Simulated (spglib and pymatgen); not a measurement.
# SmGa₂ in P6/mmm

```cif
data_Ga2Sm
_chemical_formula_sum 'Sm1 Ga2'
_space_group_name_H-M_alt 'P6/mmm'
_space_group_IT_number 191
_space_group_name_Hall '-P 6 2'
_cell_length_a 4.20997
_cell_length_b 4.20997
_cell_length_c 4.25094
_cell_angle_alpha 90.000
_cell_angle_beta 90.000
_cell_angle_gamma 120.000
loop_
_atom_site_label
_atom_site_type_symbol
_atom_site_symmetry_multiplicity
_atom_site_Wyckoff_symbol
_atom_site_fract_x
_atom_site_fract_y
_atom_site_fract_z
_atom_site_occupancy
Sm1 Sm 1 a 0.00000 0.00000 0.00000 1
Ga1 Ga 2 d 0.33333 0.66667 0.50000 1
```

Do the factor-group analysis of the Γ-point phonons.

Point group 6/mmm, 3 atoms in the primitive cell, 9 modes. Γ = B1g + E2g + 2A2u + 2E1u. Acoustic: A2u + E1u. IR active: A2u + E1u. Raman active: E2g. Silent: B1g. (Labels as in phonopy's character tables, standard setting.)

Structure: Materials Project mp-477, relaxed with DFT. (spglib and pymatgen; tolerance 0.01 Å.)
